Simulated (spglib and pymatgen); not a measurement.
Space group C2/c (No. 15); a = 23.119 Å, b = 6.308 Å, c = 20.890 Å, α = γ = 90.00°, β = 122.50°

```json
[
 {"atom": "Nb", "site": "8f", "symmetry": "1", "x": "0.0607", "y": "0.0561", "z": "0.3537"},
 {"atom": "Nb", "site": "8f", "symmetry": "1", "x": "0.0778", "y": "0.2974", "z": "0.2362"},
 {"atom": "Te", "site": "8f", "symmetry": "1", "x": "0.0544", "y": "0.0062", "z": "0.6270"},
 {"atom": "Te", "site": "8f", "symmetry": "1", "x": "0.0240", "y": "0.3544", "z": "0.4270"},
 {"atom": "Te", "site": "8f", "symmetry": "1", "x": "0.1676", "y": "0.3557", "z": "0.4012"},
 {"atom": "Te", "site": "4e", "symmetry": "2", "x": "0.0000", "y": "0.6957", "z": "0.2500"},
 {"atom": "Te", "site": "8f", "symmetry": "1", "x": "0.3253", "y": "0.4944", "z": "0.1673"},
 {"atom": "I", "site": "8f", "symmetry": "1", "x": "0.3628", "y": "0.3019", "z": "0.0137"},
 {"atom": "I", "site": "8f", "symmetry": "1", "x": "0.3319", "y": "0.0603", "z": "0.2803"},
 {"atom": "O", "site": "4e", "symmetry": "2", "x": "0.0000", "y": "0.2403", "z": "0.2500"}
]
```

Primitive lattice vectors (Å):
```
 11.5594   -3.1542    0.0000
 11.5594    3.1542    0.0000
-11.2245    0.0000   17.6183
```

Problem. Give the reciprocal lattice vectors (with 2π) and the volume of the Brillouin zone.

Solution. rows in 1/Å:
```
 0.2718  -0.9960   0.1731
 0.2718   0.9960   0.1731
 0.0000   0.0000   0.3566
```

Zone volume 0.1931 Å⁻³.

Problem. How many irreducible k-points remain of a Γ-centred 6×6×2 mesh, with time reversal?

Solution. 26 of 72.

Coordinates from mp-558408 of the Materials Project (computed, not measured). (spglib and pymatgen; tolerance 0.01 Å.)
